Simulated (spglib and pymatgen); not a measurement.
## TbCoGe in Pnma

Space group Pnma (No. 62); a = 7.018 Å, b = 4.308 Å, c = 7.053 Å, α = β = γ = 90.00°

```tsv
atom	site	symmetry	x	y	z
Tb	4c	.m.	0.0212	0.7500	0.2998
Co	4c	.m.	0.1569	0.2500	0.0694
Ge	4c	.m.	0.2999	0.2500	0.3971
```

Problem. What layers does a cut along (100) meet, and what is the surface unit cell?

Solution. Surface mesh 4.308 Å × 7.053 Å, angle 90.0°, area 30.38 Å². The stacking repeats (up to a lateral shift) every 7.018 Å. Layers (atoms within 0.1 Å grouped), per mesh:

| layer | height (Å) | atoms | gap to next (Å) |
|---|---|---|---|
| 1 | 0.00 | Tb | 0.30 |
| 2 | 0.30 | Tb | 0.95 |
| 3 | 1.25 | Co | 0.30 |
| 4 | 1.55 | Ge | 0.70 |
| 5 | 2.25 | Ge | 0.30 |
| 6 | 2.56 | Co | 0.95 |
| 7 | 3.51 | Tb | 0.30 |
| 8 | 3.81 | Tb | 0.95 |
| 9 | 4.76 | Co | 0.30 |
| 10 | 5.06 | Ge | 0.70 |
| 11 | 5.76 | Ge | 0.30 |
| 12 | 6.07 | Co | 0.95 |

Structure: Materials Project mp-21144, relaxed with DFT. Worked out with spglib and pymatgen to 0.01 Å.
